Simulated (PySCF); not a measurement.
Gas-phase reaction: Ge(CH₃)₄ + 2 GeH₂ + 2 C₂F₆ ⇌ 4 C₂H₄ + 3 GeF₄

Energies from PySCF, thermal terms from the rigid-rotor harmonic-oscillator model, ideal gas at 1 bar. † marks an energy on the PBE0/def2-TZVP geometry and frequencies; other levels use their own. MP2 and CCSD(T) freeze the core. 6-31G* has spherical d functions here. All species are closed-shell singlets. B3LYP is the form with VWN-RPA correlation. Ge: all electrons, no relativistic terms. GeH₂: computed as isolated molecules; such fragments, hydroxides, amides, oligomers or adducts are transient or little studied in the gas. MP2 isn't extrapolated to the basis-set limit; its ΔH°(298 K) is -1023.5 kJ in def2-SVP and -1167.5 kJ in def2-TZVPP. CCSD(T) isn't extrapolated to the basis-set limit. The harmonic model lacks anharmonicity and excited electronic states, which grow with temperature; levels with a mode under 35 cm⁻¹ are left out. Internal rotation in Ge(CH₃)₄, C₂F₆ is treated as a harmonic vibration of one conformer, which makes the entropy rough.

| level | ΔE electronic, kJ | ΔH°(298 K), kJ | ΔS°(298 K), J/K | ΔG°(2500 K), kJ |
|---|---|---|---|---|
| B3LYP/6-31G* | -859 | -837 | 296 | -1472 |
| BLYP/def2-TZVP† | -1113 | -1091 | 304 | -1742 |
| CCSD(T)/def2-SVP† | -968 | -945 | 304 | -1596 |
| HF/def2-TZVP† | -1171 | -1149 | 304 | -1800 |
| M06-2X/def2-TZVP† | -1177 | -1155 | 304 | -1806 |
| MP2/def2-TZVPP† | -1190 | -1168 | 304 | -1819 |
| r2SCAN/def2-TZVP† | -1039 | -1016 | 304 | -1668 |
ΔH° is lowest at MP2/def2-TZVPP† and highest at B3LYP/6-31G*. No reference value is set beside these.
